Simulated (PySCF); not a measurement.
Gas-phase reaction: Al + 2 AlF3 = 3 AlF2

Computed with PySCF and rigid-rotor harmonic-oscillator thermochemistry at 1 bar. 'Table' is the NASA 1993 thermochemical table (part measured, part estimated). After a fit of one offset per element over all species, the range-separated, M06-2X, PBE0/def2-QZVP and CCSD(T)/def2-TZVPP enthalpies, where run, lie to one side of the table for AlF2 (+60 kJ/mol): a fault of the table's entry, another state or a shared error of the levels is possible; this was not checked at source. † marks an energy on the PBE0/def2-TZVP geometry and frequencies; other levels use their own. 6-31G* has spherical d functions here. Open shells (unrestricted): Al (multiplicity 2), AlF2 (multiplicity 2); the rest are closed-shell singlets. Spin-orbit splitting is ignored; it lowers the true energy and changes the entropy of Al. B3LYP is the form with VWN-RPA correlation. For this reaction the table lies outside the span of B3LYP, CCSD(T), M06-2X, MP2, PBE0, r2SCAN, ωB97M-V, ωB97X-V in their largest bases here; which side is off was not settled. The table's entry may be an old estimate for AlF3, AlF2 (not checked at source).

PBE0/def2-QZVP† gives ΔH°(298 K) = 143.9 kJ.

Question: What does B3LYP/6-31G* give, and where does the table lie?

Answer: B3LYP/6-31G*: 172.0 kJ. Table: 5.3 kJ.
